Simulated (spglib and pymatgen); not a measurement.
Space group P2₁/c (No. 14); a = 6.2687 Å, b = 6.7630 Å, c = 7.8892 Å, α = γ = 90.00°, β = 126.06°

| atom | site | symmetry | x | y | z |
|---|---|---|---|---|---|
| Tb | 4e | 1 | 0.1876 | 0.8470 | 0.2824 |
| P | 4e | 1 | 0.3111 | 0.3395 | 0.1984 |
| O | 4e | 1 | 0.1818 | 0.4986 | 0.2485 |
| O | 4e | 1 | 0.1203 | 0.1623 | 0.1155 |
| O | 4e | 1 | 0.3444 | 0.4005 | 0.0282 |
| O | 4e | 1 | 0.5943 | 0.2913 | 0.3818 |

### Question
How many optical modes are there at Γ, of which symmetry, and which show in IR and Raman spectra?

### Answer
Point group 2/m, 24 atoms in the primitive cell, 72 modes. Γ = 18Ag + 18Bg + 18Au + 18Bu. Acoustic: Au + 2Bu. IR active: 17Au + 16Bu. Raman active: 18Ag + 18Bg. Silent: none. (Labels as in phonopy's character tables, standard setting.)

Coordinates from mp-1190577 of the Materials Project (computed, not measured). (spglib and pymatgen; tolerance 0.01 Å.)
